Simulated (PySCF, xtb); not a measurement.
C4H11O2Si, SMILES [CH2][Si](C)(OC)OC, multiplicity 2. Other conformers were not sampled.

Harmonic wavenumbers (cm⁻¹) from GFN2-xTB run with xtb at its own minimum, in rising order: 60, 70, 86, 92, 97, 117, 128, 152, 177, 219, 256, 288, 351, 520, 637, 698, 758, 769, 778, 850, 874, 1129, 1132, 1135, 1140, 1151, 1154, 1357, 1398, 1409, 1416, 1478, 1481, 1482, 1487, 1489, 1493, 2943, 2948, 2956, 2971, 2984, 2985, 3045, 3046, 3071, 3093, 3132.

What does PBE-D3(BJ)/def2-SVP (PySCF 2.14.0) give at its own minimum? (Estimate from the structure and the level; the computed values follow.)

54, 73, 87, 90, 106, 118, 132, 157, 197, 221, 265, 316, 358, 566, 605, 651, 707, 720, 787, 820, 826, 1113, 1123, 1136, 1139, 1167, 1174, 1220, 1322, 1377, 1379, 1415, 1418, 1421, 1425, 1427, 1429, 2905, 2921, 2969, 2980, 2996, 3025, 3035, 3057, 3077, 3086, 3157. Paired by order, the mean absolute difference is 28 cm⁻¹ and the zero-point energies are 89.3 and 88.3 kcal/mol.
